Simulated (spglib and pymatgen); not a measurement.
## SrGaSi in P-6m2

Space group P-6m2 (No. 187); a = b = 4.180 Å, c = 4.736 Å, α = β = 90.00°, γ = 120.00°

```json
[
 {"atom": "Sr", "site": "1a", "symmetry": "-6m2", "x": "0.0000", "y": "0.0000", "z": "0.0000"},
 {"atom": "Ga", "site": "1d", "symmetry": "-6m2", "x": "0.3333", "y": "0.6667", "z": "0.5000"},
 {"atom": "Si", "site": "1f", "symmetry": "-6m2", "x": "0.6667", "y": "0.3333", "z": "0.5000"}
]
```

Problem. How many optical modes are there at Γ, of which symmetry, and which show in IR and Raman spectra?

Solution. Point group -6m2, 3 atoms in the primitive cell, 9 modes. Γ = 3E' + 3A2''. Acoustic: E' + A2''. IR active: 2E' + 2A2''. Raman active: 2E'. Silent: none. (Labels as in phonopy's character tables, standard setting.)

The structure is the DFT-relaxed one (GGA, GGA+U or r2SCAN) of Materials Project entry mp-1218262. By spglib and pymatgen, symprec 0.01 Å.
